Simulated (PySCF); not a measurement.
Gas-phase reaction: 3 NH2 + 2 Si2N → SiH2(NH2)2 + 3 SiN

Computed with PySCF (xtb for GFN2) and rigid-rotor harmonic-oscillator thermochemistry at 1 bar. † marks an energy on the PBE0/def2-TZVP geometry and frequencies; other levels use their own. Open shells (unrestricted): NH2 (multiplicity 2), Si2N (multiplicity 2, electronic degeneracy 4), SiN (multiplicity 2); the rest are closed-shell singlets. GFN2 has no spin-polarisation term. Spin-orbit splitting is ignored; it lowers the true energy and changes the entropy of Si2N. No R ln 2 is added for the mirror-image form of SiH2(NH2)2. SiH2(NH2)2: computed as isolated molecules; such fragments, hydroxides, amides, oligomers or adducts are transient or little studied in the gas. The harmonic model lacks anharmonicity and excited electronic states, which grow with temperature; levels with a mode under 35 cm⁻¹ are left out. Internal rotation in SiH2(NH2)2 is treated as a harmonic vibration of one conformer, which makes the entropy rough.

ΔH° and ΔS° at 298 K: BLYP/def2-TZVP† -25 kJ, -164 J/K; GFN2-xTB -686 kJ, -173 J/K; PBE0/def2-TZVP 17 kJ, -164 J/K; LDA/def2-TZVP† -123 kJ, -164 J/K; ωB97X-V/def2-TZVP† -26 kJ, -164 J/K.

Question: With the heat capacities included, give log10 K (1 bar) at 500, 600, 1000, 1200, 1400 K from BLYP/def2-TZVP†, GFN2-xTB, PBE0/def2-TZVP, LDA/def2-TZVP†, ωB97X-V/def2-TZVP†.

Answer: 
| T (K) | BLYP/def2-TZVP† | GFN2-xTB | PBE0/def2-TZVP | LDA/def2-TZVP† | ωB97X-V/def2-TZVP† |
|---|---|---|---|---|---|
| 500 | -6.0 | 62.6 | -10.4 | 4.2 | -5.9 |
| 600 | -6.4 | 50.6 | -10.1 | 2.0 | -6.4 |
| 1000 | -7.3 | 26.6 | -9.5 | -2.3 | -7.3 |
| 1200 | -7.5 | 20.7 | -9.4 | -3.3 | -7.5 |
| 1400 | -7.6 | 16.4 | -9.2 | -4.0 | -7.6 |
